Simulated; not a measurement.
**How many bands does the GW gap of PtSe2/PtSe2 (1T bilayer) need?**

Aim: see how the G0W0 gap of PtSe2/PtSe2 (1T bilayer) on PBE moves with empty bands and screening cutoff, and what each rung costs.

Program: an electronic-structure code. Level of theory: G0W0 on PBE, plane waves, PAW; PAW set soft_1. Results are calculated unless marked as measured.

## 1. Set-up

The cell holds 6 atoms: 2 Pt and 4 Se. Cell: a = 3.710 Å, b = 3.710 Å, c = 39.600 Å, α = 90.0°, β = 90.0°, γ = 120.0°. It derives from Pt1Se2. Regions: layer 1 (PtSe2), 3 atoms (1 Pt and 2 Se); layer 2 (PtSe2), 3 atoms (1 Pt and 2 Se). Vacuum lies along c.

The structure was relaxed with PBE-D3(BJ). The runs that relaxed it are not among those shown. Spin-orbit coupling is left out unless a step names it. The Coulomb interaction is cut off across the vacuum.

## 2. 312 empty bands, screening to 44 eV

Now the one-shot GW correction: screening in the RPA, then the self-energy of the levels asked for. This step takes PAW set soft_1 files.

Contents of input.yaml:

```yaml
crystal:
  lattice:
    - [3.7096870707, 0.0, 0.0]
    - [-1.8548435354, 3.2126832433, 0.0]
    - [0.0, 0.0, 39.6]
  atoms:
    - { symbol: Pt, position: [0.0, 0.0, 0.4298689117] }
    - { symbol: Se, position: [0.3333333333, 0.6666666667, 0.4631409329] }
    - { symbol: Se, position: [0.6666666667, 0.3333333333, 0.3963767553] }
    - { symbol: Pt, position: [0.3333333333, 0.6666666667, 0.5701310883] }
    - { symbol: Se, position: [0.6666666667, 0.3333333333, 0.6036232447] }
    - { symbol: Se, position: [0.0, 0.0, 0.5368590671] }
  periodic: [true, true, false]
kpoints:
  mp_grid: { grid: [6, 6, 1] }
hamiltonian:
  xc: pbe
  pseudopotentials: { kind: paw, paw: { folder: soft_1 } }
scf:
  occupations: { method: fixed }
gw:
  n_empty_bands: 312
  ecut_chi: 44
  qp_bands: [v2, c2]
  qp_kpoints: band_edges
  screening: { model: contour_deformation }
```

Started as:

```bash
dft run input.yaml --threads 3 --pin off --max-ram 92160MiB --backend cuda --events-out ev --progress --plain --runs-dir out --devices 1 --max-vram 13GiB
```

Numbers of over 12 decimals in the logs are rounded to 6 here.

The program printed:

```text
GPUs: using 1 of 1 available (devices: 1).
Engine: dft, x86_64-unknown-linux-gnu
Pseudopotentials: kind: paw
Pseudopotential: Pt, paw, valence charge 18, recommended cutoff 420 eV (normal), soft_1/Pt.paw
Pseudopotential: Se, paw, valence charge 16, recommended cutoff 420 eV (normal), soft_1/Se.paw
Functional definition: PBE
  parameter kappa = 0.804
  parameter beta = 0.066725
  exchange = pbe_x(kappa = kappa, mu = beta*pi^2/3)
  correlation = pbe_c(beta = beta)
device memory: the entry about to start is reckoned to put 4.6 GiB on a device that reports 39.9 GiB free (of which the cap on the GPU budget leaves the run 13.0 GiB)
GPU FFT provider: cuFFT
GPU libraries: cuBLAS 13.8.2, cuFFT 12.4.0, cuSOLVER 12.3.4
Crystal: 6 atoms, lattice volume = 471.955 Å³
Basis set: ecut = 420 eV, 9289 PW (Γ)
Bands: 60, of which v1, the nominal top of the filled ones, is band 50 counted from 1 (49 counted from 0)
Symmetry: 12 space group operations
Space group: P-3m1 (ITA 164), of the structure as read, at distance tolerance 7.8e-5 Å
k-points: 7 of 36
Non-local potential: Pt, projectors of the file, l = 0: 3, l = 1: 2, l = 2: 2, l = 3: 1
Non-local potential: Se, projectors of the file, l = 0: 2, l = 1: 2, l = 2: 3, l = 3: 1
PAW form: soft (Blöchl's): semilocal exchange-correlation on the pseudo side does not see the compensation charge
PAW one-centre angular grid: Pt, 590 points (default); XC on 64 Gauss nodes
PAW one-centre angular grid: Se, 590 points (default); XC on 64 Gauss nodes
Initial density: superposition of atomic densities (neutral atoms: chi_scale 0, normalization atom)
Initial wavefunctions: pseudopotential atomic-orbital guess
GPU buffer pool allocated for 168750 grid points (all kernels)
GPU transforms: local potential and band sums: pruned to the plane-wave sphere, on 25×25×270
Functional: x = pbe(κ = 0.804, μ = 0.219515), c = pbe(β = 0.066725)
SCF iter   1: F=—  HF=-46929.656713 eV  |F-HF|=—  |Δ(HF+E_count)|=         —  Δρ=4.13e-2  dr2=8.82e0  ethr=3.10e-3  ⟨swp⟩=6.6  Hψ=1657  notcnv=0  defer=50
preconditioner: auto → Resta (q_TF=auto, 2.107 Å⁻¹)  ε∞=2.4  [insulator: Δε(μ)=1.257 eV  Ē_g=9.548 eV  n_scr=80 (ndim 8)  ℏωp=11.3 eV  f_vac=0.706  ε∞_Penn≈2.4  vacuum switching on, ρ_ref=6.6e-3 e/Å³]
SCF iter   2: F=—  HF=-46928.921898 eV  |F-HF|=—  |Δ(HF+E_count)|=   7.35e-1  Δρ=2.22e-2  dr2=4.52e0  ethr=3.10e-3  ⟨swp⟩=4.0  Hψ=1009  notcnv=0  defer=51
SCF iter   3: F=—  HF=-46928.096646 eV  |F-HF|=—  |Δ(HF+E_count)|=   8.25e-1  Δρ=9.55e-3  dr2=1.89e-1  ethr=3.10e-3  ⟨swp⟩=3.0  Hψ=763  notcnv=0  defer=42
SCF iter   4: F=—  HF=-46928.115639 eV  |F-HF|=—  |Δ(HF+E_count)|=   1.90e-2  Δρ=3.72e-3  dr2=6.93e-1  ethr=1.89e-4  ⟨swp⟩=4.3  Hψ=758  notcnv=0  defer=55
SCF iter   5: F=—  HF=-46928.063046 eV  |F-HF|=—  |Δ(HF+E_count)|=   5.26e-2  Δρ=7.74e-4  dr2=1.08e-2  ethr=1.89e-4  ⟨swp⟩=3.9  Hψ=653  notcnv=0  defer=55
SCF iter   6: F=—  HF=-46928.061859 eV  |F-HF|=—  |Δ(HF+E_count)|=   1.19e-3  Δρ=2.58e-4  dr2=2.84e-4  ethr=1.08e-5  ⟨swp⟩=3.1  Hψ=694  notcnv=0  defer=55
SCF iter   7: F=—  HF=-46928.062043 eV  |F-HF|=—  |Δ(HF+E_count)|=   1.83e-4  Δρ=7.82e-5  dr2=1.51e-4  ethr=2.84e-7  ⟨swp⟩=4.4  Hψ=951  notcnv=0  defer=55
SCF iter   8: F=—  HF=-46928.062052 eV  |F-HF|=—  |Δ(HF+E_count)|=   9.68e-6  Δρ=2.56e-5  dr2=1.89e-5  ethr=1.51e-7  ⟨swp⟩=2.4  Hψ=592  notcnv=0  defer=55
SCF iter   9: F=—  HF=-46928.062055 eV  |F-HF|=—  |Δ(HF+E_count)|=   2.73e-6  Δρ=7.73e-6  dr2=7.17e-7  ethr=1.89e-8  ⟨swp⟩=3.4  Hψ=838  notcnv=0  defer=53
SCF iter  10: F=—  HF=-46928.062055 eV  |F-HF|=—  |Δ(HF+E_count)|=   1.12e-7  Δρ=3.02e-6  dr2=2.46e-7  ethr=1.00e-10  ⟨swp⟩=22.7  Hψ=2730  notcnv=0
SCF iter  11: F=-46928.062055 eV  HF=-46928.062055 eV  |F-HF|=1.46e-8  |Δ(HF+E_count)|=   4.34e-9  Δρ=8.35e-7  dr2=2.16e-8  ethr=1.00e-10  ⟨swp⟩=2.9  Hψ=839  notcnv=0
SCF 1 converged in 11 iterations: F = -46928.062055 eV  dr2 = 2.16e-8
  greatest PAW one-centre occupation: 1.000 electrons in one spin orbital (limit 2), on the Pt atom at site 3 (counted from 0), in its partial waves of l = 0
device memory: the entry about to start is reckoned to put 5.7 GiB (of the 5.8 GiB reckoned in all, the device holds 0.1 GiB already) on a device that reports 39.7 GiB free (of which the cap on the GPU budget leaves the run 12.9 GiB)
NSCF: frozen V_eff on 7 k-points
the band table was solved once the SCF had ended and its energy, with any forces and stress, was formed, with the checks that follow a solve (2255 applications of the Hamiltonian). They found nothing against the state; the energy, forces and stress were not computed again (output.eigenvalues in the input reference)
device memory: the entry about to start is reckoned to put 5.5 GiB on a device that reports 39.8 GiB free (of which the cap on the GPU budget leaves the run 13.0 GiB)
NSCF: frozen V_eff on 7 k-points
G₀W₀ screening: q 1/7
[... further progress lines ...]
SCF converged after 11 iterations
Free energy (F): -46928.062055 eV
Harris-Foulkes:  -46928.062055 eV  (|F-HF|=1.46e-8)
Internal energy: -46928.062055 eV  (E = F + TS)
E sigma→0 (E₀):  -46928.062055 eV
Fermi energy:    -5.232943 eV
--- Per-component energies (eV) ---
  E_band       = -3696.915316
  E_kinetic    = 1633.750743
  E_local      = -504146.535629  (includes V_loc(G=0)·N_el)
  E_nonlocal   = -1008.898731
  E_hartree    = 251059.365371
  E_xc         = -804.756346
  E_vxc        = -903.872426  (∫ρ·V_xc dr)
  E_paw        = -27488.932556  (= ΣΔE_a)
  E_vpaw       = -1390.039770  (= ΣTr[D̂ρ^β])
  E_aug_tail   = 0.000765  (compensation charges beyond the density's cutoff)
  E_ewald      = 233827.944328
  E_smearing   = -0.000000  (= −TS)
  E_closure    = -0.000000  (closes the sum)
  Σ components = -46928.062055   (vs F -46928.062055, Δ=0.00e0)
--- Band table (eV; the first three rows and the last of 7) ---
  k-point 0: bands = [... 46 lower, -5.7698, -5.6286, -5.6286, -5.5010, -2.7964, -2.7964, -2.6678, -2.6678, ... 6 higher]
  k-point 1: bands = [... 46 lower, -5.8688, -5.8480, -5.6819, -5.2329, -4.0935, -3.7966, -3.1564, -2.9429, ... 6 higher]
  k-point 2: bands = [... 46 lower, -6.6056, -6.4912, -6.4476, -6.0828, -4.1531, -3.4443, -3.2586, -2.9466, ... 6 higher]
  k-point 6: bands = [... 46 lower, -6.7205, -6.6168, -6.6157, -6.6157, -4.2807, -3.9190, -3.9190, -3.5488, ... 6 higher]
  ° read free of the cell's end (the report's vacuum.weakly_bound_levels)
--- G₀W₀: contour deformation, 7 samples at zero and on the imaginary axis and 1 off it, 36 q-points, 312 empty bands' worth ---
  eigenvalues of the whole cell's RPA ε∞ on this k-mesh (on a slab, of 1 + 4πα/V) = 1.2479, 6.4493, 6.4493; static W/v taken at q = 0 is 0.327732
  gw.qp_kpoints: band_edges: 6 of 7 stored k-points solved, in 1 pass; an edge of the gap read off the rows below is read off those points alone
    valence top: of the k-points left out ik 3 came nearest to being solved in a further pass, in band 50 (counted from 1, as in the quasiparticle table): it holds the edge there only if its correction is more favourable than any solved in that band by at least 1.672 eV; those differ by 0.110 eV
    conduction bottom: of the k-points left out ik 3 came nearest to being solved in a further pass, in band 51 (counted from 1, as in the quasiparticle table): it holds the edge there only if its correction is more favourable than any solved in that band by at least 0.745 eV; those differ by 0.124 eV
    ik  band        ε_KS         Σx   Σc(E_QP)       V_xc       Z   E_QP_lin       E_QP  E_QP is
     0    49     -5.6286   -17.7049     1.6060   -16.1500  0.7207    -5.5777    -5.5775  root
     0    50     -5.5010   -16.6512     1.3671   -15.3022  0.7197    -5.4829    -5.4828  root
     0    51     -2.7964   -17.0244    -2.7290   -20.4501  0.6903    -2.0722    -2.0997  root
     0    52     -2.7964   -17.0244    -2.7290   -20.4501  0.6903    -2.0722    -2.0997  root
     1    49     -5.6819   -19.4843     2.0024   -17.5244  0.7204    -5.6395    -5.6394  root
     1    50     -5.2329   -19.1819     1.7033   -17.5645  0.7230    -5.1473    -5.1471  root
     1    51     -4.0935   -16.1874    -2.3024   -19.0862  0.7287    -3.4815    -3.4971  root
     1    52     -3.7966   -16.2350    -2.4293   -19.2863  0.7211    -3.1513    -3.1745  root
     2    49     -6.4476   -21.1955     2.6607   -18.5267  0.7053    -6.4557    -6.4557  root
     2    50     -6.0828   -20.1435     2.4368   -17.6827  0.7071    -6.1069    -6.1069  root
     2    51     -4.1531   -16.9348    -2.3793   -19.9506  0.7243    -3.4984    -3.5166  root
     2    52     -3.4443   -16.2243    -2.7451   -19.6220  0.7002    -2.7707    -2.7916  root
     4    49     -5.8466   -18.7479     2.0759   -16.6409  0.7124    -5.8778    -5.8778  root
     4    50     -5.6248   -20.5140     2.1961   -18.3565  0.7182    -5.5863    -5.5862  root
     4    51     -4.1637   -15.3694    -2.4546   -18.3977  0.7263    -3.5756    -3.5900  root
     4    52     -3.9981   -16.6095    -2.5498   -19.8293  0.7225    -3.3060    -3.3280  root
     5    49     -6.3688   -22.6410     3.0061   -19.6054  0.7015    -6.3982    -6.3982  root
     5    50     -6.2618   -22.0377     2.8610   -19.1534  0.7061    -6.2852    -6.2852  root
     5    51     -4.1915   -15.7516    -2.4480   -18.7760  0.7249    -3.6004    -3.6150  root
     5    52     -3.6854   -16.2316    -2.8153   -19.7089  0.7116    -2.9984    -3.0235  root
     6    49     -6.6157   -24.8684     3.5869   -21.2609  0.6971    -6.6362    -6.6362  root
     6    50     -6.6157   -24.8684     3.5869   -21.2609  0.6971    -6.6362    -6.6362  root
     6    51     -4.2807   -15.3498    -2.5975   -18.5199  0.7253    -3.6940    -3.7081  root
     6    52     -3.9190   -15.9326    -2.7561   -19.3334  0.7163    -3.2512    -3.2742  root
```

Run time: 30 s. Hardware: 1 × NVIDIA H100 80GB HBM3 (shared by 6 runs) with 3 threads of AMD EPYC 7R13 (Zen 3), shared host; peak memory 1.7 GiB; 40 s of CPU time.

In the SCF lines HF is the Harris–Foulkes energy and dr2 the Hartree energy of the density residual, in eV; the loop may stop once dr2 is under the threshold and the program's other checks hold. Hψ counts applications of the Hamiltonian.

Numbers from this step:

| Quantity | Value |
| --- | --- |
| bands summed | 362 |
| plane waves in the screening matrix | 271 |
| q-points in the mesh | 36 |
| G0W0 gap on the mesh | 1.439 eV |
| k of the valence top | 0, 0.1667, 0 |
| k of the conduction bottom | 0.3333, 0.3333, 0 |
| starting gap on the mesh | 0.9522 eV |
| Z at the valence top | 0.7230 |
| Z at the conduction bottom | 0.7253 |
| least direct G0W0 gap on the computed points | 1.650 eV |

The gap on the mesh goes from 0.95 eV to 1.44 eV, a correction of +0.49 eV. Between the two edge states, bare exchange in place of the xc potential would open the gap by 4.79 eV, and correlation takes back 4.30 eV.

## 3. 766 empty bands, screening to 80 eV

Another rung: the empty bands reach about as high as the screening cutoff, so the two stay in balance.

Changes to input.yaml since step 2:

```diff
@@ -20,5 +20,6 @@
   occupations: { method: fixed }
+  convergence: { dr2_threshold: 1.0e-10 }
 gw:
-  n_empty_bands: 312
-  ecut_chi: 44
+  n_empty_bands: 766
+  ecut_chi: 80.0
   qp_bands: [v2, c2]
```

The program printed:

```text
GPUs: using 1 of 1 available (devices: 1).
[...]
GPU FFT provider: cuFFT
GPU libraries: cuBLAS 13.8.2, cuFFT 12.4.0, cuSOLVER 12.3.4
Crystal: 6 atoms, lattice volume = 471.955 Å³
Basis set: ecut = 420 eV, 9289 PW (Γ)
Bands: 60, of which v1, the nominal top of the filled ones, is band 50 counted from 1 (49 counted from 0)
[... 1 set-up line left out ...]
[...]
k-points: 7 of 36
[...]
GPU buffer pool allocated for 168750 grid points (all kernels)
[...]
SCF iter   1: F=—  HF=-46929.656713 eV  |F-HF|=—  |Δ(HF+E_count)|=         —  Δρ=4.13e-2  dr2=8.82e0  ethr=3.10e-3  ⟨swp⟩=6.6  Hψ=1657  notcnv=0  defer=50
[...]
SCF iter  15: F=-46928.062055 eV  HF=-46928.062055 eV  |F-HF|=2.33e-10  |Δ(HF+E_count)|=  2.04e-10  Δρ=3.29e-8  dr2=8.37e-12  ethr=1.00e-12  ⟨swp⟩=3.3  Hψ=915  notcnv=0
SCF 1 converged in 15 iterations: F = -46928.062055 eV  dr2 = 8.37e-12
[...]
NSCF: frozen V_eff on 7 k-points
[...]
G₀W₀ screening: q 1/7
[... further progress lines ...]
SCF converged after 15 iterations
Free energy (F): -46928.062055 eV
[...]
Internal energy: -46928.062055 eV  (E = F + TS)
E sigma→0 (E₀):  -46928.062055 eV
Fermi energy:    -5.232914 eV
[...]
--- Band table (eV; the first three rows and the last of 7) ---
  k-point 0: bands = [... 46 lower, -5.7698, -5.6286, -5.6286, -5.5010, -2.7964, -2.7964, -2.6677, -2.6677, ... 6 higher]
  k-point 1: bands = [... 46 lower, -5.8688, -5.8480, -5.6819, -5.2329, -4.0935, -3.7965, -3.1564, -2.9429, ... 6 higher]
  k-point 2: bands = [... 46 lower, -6.6056, -6.4912, -6.4476, -6.0828, -4.1531, -3.4443, -3.2586, -2.9465, ... 6 higher]
  k-point 6: bands = [... 46 lower, -6.7204, -6.6168, -6.6156, -6.6156, -4.2807, -3.9190, -3.9190, -3.5488, ... 6 higher]
  ° read free of the cell's end (the report's vacuum.weakly_bound_levels)
[...]
bands read: the sum over 816 bands ends inside a degenerate multiplet in 1 slot, whose members it reads at an even weight; the widest, k=6: bands 816 to 817 (counted from 1) at 1/2 each
[...]
0    49     -5.6286   -17.7049     1.2793   -16.1500  0.7156    -5.9072    -5.9042  root
     0    50     -5.5010   -16.6512     1.0757   -15.3023  0.7141    -5.7770    -5.7742  root
     0    51     -2.7964   -17.0244    -3.0093   -20.4501  0.6843    -2.3687    -2.3800  root
     0    52     -2.7964   -17.0244    -3.0093   -20.4501  0.6843    -2.3687    -2.3800  root
     1    49     -5.6819   -19.4843     1.6860   -17.5244  0.7154    -5.9587    -5.9557  root
     1    50     -5.2329   -19.1819     1.3888   -17.5645  0.7174    -5.4633    -5.4615  root
     1    51     -4.0935   -16.1874    -2.5477   -19.0862  0.7243    -3.7378    -3.7425  root
     1    52     -3.7965   -16.2349    -2.6841   -19.2863  0.7163    -3.4230    -3.4294  root
[...]
6    49     -6.6156   -24.8684     3.3359   -21.2609  0.6921    -6.8910    -6.8872  root
     6    50     -6.6156   -24.8684     3.3359   -21.2609  0.6921    -6.8910    -6.8872  root
     6    51     -4.2807   -15.3498    -2.8341   -18.5200  0.7210    -3.9405    -3.9447  root
     6    52     -3.9190   -15.9326    -3.0032   -19.3334  0.7118    -3.5141    -3.5214  root
```

The job ended after 53 s (1 × NVIDIA H100 80GB HBM3 (shared by 6 runs) with 3 threads; peak memory 2.8 GiB).

Numbers from this step:

| Item | Value |
| --- | --- |
| bands summed | 816 |
| plane waves in the screening matrix | 795 |
| q-points in the mesh | 36 |
| G0W0 gap on the mesh | 1.517 eV |
| k of the valence top | 0, 0.1667, 0 |
| k of the conduction bottom | 0.3333, 0.3333, 0 |
| starting gap on the mesh | 0.9522 eV |
| Z at the valence top | 0.7174 |
| Z at the conduction bottom | 0.7210 |
| least direct G0W0 gap on the computed points | 1.719 eV |

Against the run with 6×6×1 mesh, 312 empty bands, screening to 44 eV, PAW set soft_1 files, the gap moves by +0.08 eV.

## 4. Side by side

Times are wall times on 1 × NVIDIA H100 80GB HBM3 (shared by 6 runs) with 3 threads of AMD EPYC 7R13 (Zen 3), shared host, good to a factor of about two.

| mesh | files | frequency | bands summed | cutoff (eV) | start (eV) | G0W0 (eV) | time | host memory (GiB) |
| --- | --- | --- | --- | --- | --- | --- | --- | --- |
| 6×6×1 | PAW set soft_1 | contour deformation | 362 | 44 | 0.952 | 1.439 | 30 s | 1.7 |
| 6×6×1 | PAW set soft_1 | contour deformation | 816 | 80 | 0.952 | 1.517 | 53 s | 2.8 |

How the two edges are built up, in eV (the quasiparticle level is the starting level plus Σx plus Σc less Vxc):

| run | edge | start | Σx | Σc | Vxc | Z | QP |
| --- | --- | --- | --- | --- | --- | --- | --- |
| 362 bands | valence top | -5.23 | -19.18 | 1.70 | -17.56 | 0.72 | -5.15 |
| 362 bands | conduction bottom | -4.28 | -15.35 | -2.60 | -18.52 | 0.73 | -3.71 |
| 816 bands | valence top | -5.23 | -19.18 | 1.39 | -17.56 | 0.72 | -5.46 |
| 816 bands | conduction bottom | -4.28 | -15.35 | -2.83 | -18.52 | 0.72 | -3.94 |

## 5. Outcome

```
362 bands, 44 eV                    : 1.439 eV
816 bands, 80 eV                    : 1.517 eV
estimated limit in bands and cutoff : 1.58 eV
mesh and start                      : 6×6×1, PBE
```

What this shows: A line in one over the bands through the two rungs gives 1.58 eV, +0.06 eV from the top rung; with two points alone it is an unchecked estimate. The rungs stand 0.14 eV (362 bands) and 0.06 eV (816 bands) from it. From 362 to 816 bands the gap moves by +0.08 eV. Σc changes by −0.31 eV at the valence top and −0.24 eV at the conduction bottom, so the levels themselves move more than the gap between them. The 6×6×1 mesh misses a band edge: over a band path and the mesh of a run apart the PBE gap is 0.66 eV, so the G0W0 gap over the zone may lie about 0.29 eV below its value on the mesh. The mesh in the plane is coarse for a sheet; gap and any exciton binding can still move on denser ones. The runs have no spin polarisation. For a closed low-spin shell that is the natural state; where a d or f shell is open it is a constraint, and the gap is then not the crystal's own. With d states at the gap, one-shot GW leans hard on its start. The many-body steps are scalar-relativistic: spin-orbit coupling is not in them.

[Paths, hosts, dates, memory and timing lines, banners, echoed tables and standing remarks are left out of the program output.]

[Logs are printed without paths, hosts, clocks, repeated set-up lines and the standing remarks that a program may print on its own settings, such as how far it seeks lower states.]

[Runs of the session that timed out or met a known fault of the program may be left out.]

[Cells called generated may have been cut or substituted from an entry of the Crystallography Open Database or the Materials Project.]

[Hosts, paths, dates, database ids (printed as entryN), source tags and the programs' standing remarks are cut or masked in the printed files.]
